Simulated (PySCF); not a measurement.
Gas-phase reaction: 2 GeH3 + 3 Cl2 ⇌ 2 GeHCl3 + 2 H2

Computed with PySCF and rigid-rotor harmonic-oscillator thermochemistry at 1 bar. † marks an energy on the PBE0/def2-TZVP geometry and frequencies; other levels use their own. Open shells (unrestricted): GeH3 (multiplicity 2); the rest are closed-shell singlets. B3LYP is the form with VWN-RPA correlation. Ge: all electrons, no relativistic terms. GeH3: computed as isolated molecules; such fragments, hydroxides, amides, oligomers or adducts are transient or little studied in the gas.

PBE0/def2-TZVP gives ΔH°(298 K) = -1140 kJ.

Q: What do ωB97M-V/def2-TZVP†, PBE/def2-TZVP†, B3LYP/def2-TZVP† give?

A: ωB97M-V/def2-TZVP†: -1165 kJ; PBE/def2-TZVP†: -1103 kJ; B3LYP/def2-TZVP†: -1109 kJ. For scale, ΔH°(298 K) is -1140 kJ at this level, -1165 kJ at ωB97M-V/def2-TZVP†, and runs from -1246 to -1069 kJ over the 20 levels computed († marks an energy on the PBE0/def2-TZVP geometry).
